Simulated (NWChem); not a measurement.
# C2H3ClF2Si; SMILES F[SiH2]/C(F)=C\Cl

```xyz
9

F      0.4763     2.6074     0.0000
Si     0.8611     1.0308     0.0000
C     -0.7869     0.0985     0.0000
F     -1.9041     0.8319     0.0000
C     -0.8907    -1.2339     0.0000
Cl     0.5374    -2.2008     0.0000
H      1.6364     0.7310     1.2312
H      1.6364     0.7310    -1.2312
H     -1.8394    -1.7761     0.0000
```
Atoms are numbered in this order, from 1.

Results from NWChem. Structure relaxed at the PBE0/def2-SVP level. Level: PBE0/def2-SVP with SMD (1 M gas to 1 M solution), gas-phase geometry. Reactions with the solvent are ignored.

| solvent | dielectric constant | solvation free energy (kcal/mol) | cavity-dispersion-structure term (kcal/mol) | dipole in solution (D) |
|---|---|---|---|---|
| water | 78.4 | ___ | ___ | 2.10 |
| 2-propanol | 19.3 | -2.7 | 0.3 | 2.08 |
| ethyl acetate | 5.99 | -2.4 | 0.2 | 2.02 |
| acetone | 20.5 | -2.7 | 0.3 | 2.08 |
| 1,4-dioxane | 2.21 | -0.7 | 1.0 | 1.89 |
| tetrahydrofuran | 7.43 | -2.2 | 0.5 | 2.04 |

Q: Fill in the missing entries.

A: 
- water, solvation free energy (kcal/mol): 1.4
- water, cavity-dispersion-structure term (kcal/mol): 4.6
